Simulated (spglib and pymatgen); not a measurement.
The cell below is in an arbitrary setting: basis, origin, orientation and order of atoms are not standard.

```yaml
crystal:
  lattice:
    - [0.71216, 4.35043, 12.48820]
    - [7.42745, 0.46857, 1.75393]
    - [2.40919, 5.18252, 5.07939]
  atoms:
    - { symbol: Be, position: [0.86808, 0.07688, 0.23390] }
    - { symbol: Be, position: [0.36808, 0.57688, 0.23390] }
    - { symbol: Be, position: [0.19436, 0.25060, 0.06018] }
    - { symbol: Be, position: [0.88924, 0.25060, 0.36530] }
    - { symbol: Be, position: [0.36808, 0.57688, 0.73390] }
    - { symbol: Be, position: [0.54180, 0.90316, 0.40762] }
    - { symbol: Be, position: [0.54180, 0.59804, 0.71274] }
    - { symbol: Be, position: [0.54180, 0.90316, 0.71274] }
    - { symbol: Be, position: [0.19436, 0.25060, 0.75506] }
    - { symbol: Be, position: [0.86808, 0.57688, 0.73390] }
    - { symbol: Be, position: [0.84692, 0.90316, 0.10250] }
    - { symbol: Be, position: [0.86808, 0.57688, 0.23390] }
    - { symbol: Be, position: [0.19436, 0.55572, 0.75506] }
    - { symbol: Be, position: [0.86808, 0.07688, 0.73390] }
    - { symbol: Be, position: [0.36808, 0.07688, 0.73390] }
    - { symbol: Cu, position: [0.99103, 0.94573, 0.36505] }
    - { symbol: Cu, position: [0.74513, 0.20803, 0.10275] }
    - { symbol: Cu, position: [0.74513, 0.69983, 0.61095] }
    - { symbol: Cu, position: [0.23693, 0.69983, 0.11915] }
    - { symbol: Cu, position: [0.49923, 0.45393, 0.34865] }
    - { symbol: Cu, position: [0.99103, 0.45393, 0.36505] }
    - { symbol: Cu, position: [0.74513, 0.69983, 0.10275] }
    - { symbol: Cu, position: [0.99103, 0.45393, 0.85685] }
    - { symbol: Nb, position: [0.56153, 0.88343, 0.04045] }
    - { symbol: Nb, position: [0.17463, 0.27033, 0.42735] }
    - { symbol: Nb, position: [0.17463, 0.88343, 0.81425] }
    - { symbol: Nb, position: [0.56153, 0.27033, 0.04045] }
    - { symbol: Nb, position: [0.17463, 0.88343, 0.42735] }
    - { symbol: Nb, position: [0.56153, 0.27033, 0.65355] }
```

**Question.** Find the space group, the conventional cell and the occupied Wyckoff positions.

**Answer.** Cubic, point group m-3m, Pearson symbol cF116; the primitive cell holds 29 atoms. Sites, in one of the equivalent choices of origin:

Space group Fm-3m (No. 225); a = 10.8132 Å, b = 10.8132 Å, c = 10.8132 Å, α = 90.00°, β = 90.00°, γ = 90.00°

| atom | site | symmetry | x | y | z |
|---|---|---|---|---|---|
| Be | 32f | .3m | 0.3263 | 0.3263 | 0.3263 |
| Be | 24d | m.mm | 0.0000 | 0.2500 | 0.2500 |
| Be | 4a | m-3m | 0.0000 | 0.0000 | 0.0000 |
| Nb | 24e | 4m.m | 0.3065 | 0.0000 | 0.0000 |
| Cu | 32f | .3m | 0.8770 | 0.8770 | 0.8770 |

Coordinates from mp-1214241 of the Materials Project (computed, not measured). Worked out with spglib and pymatgen to 0.01 Å.
